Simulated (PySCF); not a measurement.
Gas-phase reaction: CCl₂ + CH₃C(CH₃)₂CH₃ → 2 CH₂Cl + 2 C₂H₄

Computed with PySCF and rigid-rotor harmonic-oscillator thermochemistry at 1 bar. † marks an energy on the PBE0/def2-TZVP geometry and frequencies; other levels use their own. MP2 and CCSD(T) freeze the core. 6-31G* has spherical d functions here. Open shells (unrestricted): CH₂Cl (multiplicity 2); the rest are closed-shell singlets. B3LYP is the form with VWN-RPA correlation. CH₂Cl: computed as isolated molecules; such fragments, hydroxides, amides, oligomers or adducts are transient or little studied in the gas. MP2 isn't extrapolated to the basis-set limit. CCSD(T) isn't extrapolated to the basis-set limit. Warning, large T1 diagnostic: CCl₂ (CCSD(T)/def2-SVP†). Warning, point group unlike the PBE0 one: CH₂Cl (B3LYP/6-31G*).

```
level               ΔH°(298 K), kJ
------------------  --------------
B3LYP/6-31G*            (withheld)
BLYP/def2-TZVP†                192
CCSD(T)/def2-SVP†       (withheld)
M06-2X/def2-TZVP†              274
MP2/def2-SVP†                  300
PBE/def2-SVP            (withheld)
PBE/def2-TZVP†                 259
PBE0/def2-SVP†                 280
PBE0/def2-TZVP          (withheld)
ωB97M-V/def2-TZVP†             280
ωB97X-V/def2-TZVP†             282
```

Task: Some entries are withheld; supply them.

Result: 
- B3LYP/6-31G*, ΔH°(298 K), kJ: 245
- CCSD(T)/def2-SVP†, ΔH°(298 K), kJ: 282
- PBE/def2-SVP, ΔH°(298 K), kJ: 287
- PBE0/def2-TZVP, ΔH°(298 K), kJ: 258
